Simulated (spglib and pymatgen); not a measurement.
LaSn2Rh: a form to analyse

The cell below is in an arbitrary setting: basis, origin, orientation and order of atoms are not standard.

```
LaSn2Rh
1.0
   -5.09478    -3.90203   -11.52492
    6.42762    -3.35479     5.22036
   -2.18777    -2.91739     2.89553
La Rh Sn
4 4 8
Direct
  0.29341   0.45265   0.49915
  0.54341   0.11183   0.29456
  0.04341   0.79347   0.70374
  0.79341   0.95265   0.49915
  0.78956   0.24258   0.85226
  0.28956   0.15502   0.14604
  0.29726   0.75028   0.85226
  0.79726   0.66272   0.14604
  0.70388   0.46726   0.69708
  0.20388   0.75898   0.30122
  0.04341   0.38501   0.90797
  0.04341   0.05543   0.07276
  0.38294   0.14632   0.69708
  0.88294   0.43804   0.30122
  0.54341   0.52029   0.09033
  0.54341   0.84987   0.92554
```

### Question
Reduce this cell to its standard setting and name the space group.

### Answer
Orthorhombic, point group mmm, Pearson symbol oS32; the primitive cell holds 16 atoms. Sites, in one of the equivalent choices of origin:

Space group Cmcm (No. 63); a = 4.656 Å, b = 17.251 Å, c = 9.705 Å, α = 90.00°, β = 90.00°, γ = 90.00°

```tsv
atom	site	symmetry	x	y	z
La	4a	2/m..	0.0000	0.0000	0.0000
La	4c	m2m	0.0000	0.2046	0.7500
Sn	4c	m2m	0.0000	0.5912	0.2500
Sn	4c	m2m	0.0000	0.4264	0.2500
Sn	8f	m..	0.0000	0.1979	0.0895
Rh	8f	m..	0.0000	0.3531	0.0039
```

Coordinates from mp-17370 of the Materials Project (computed, not measured). By spglib and pymatgen, symprec 0.01 Å.
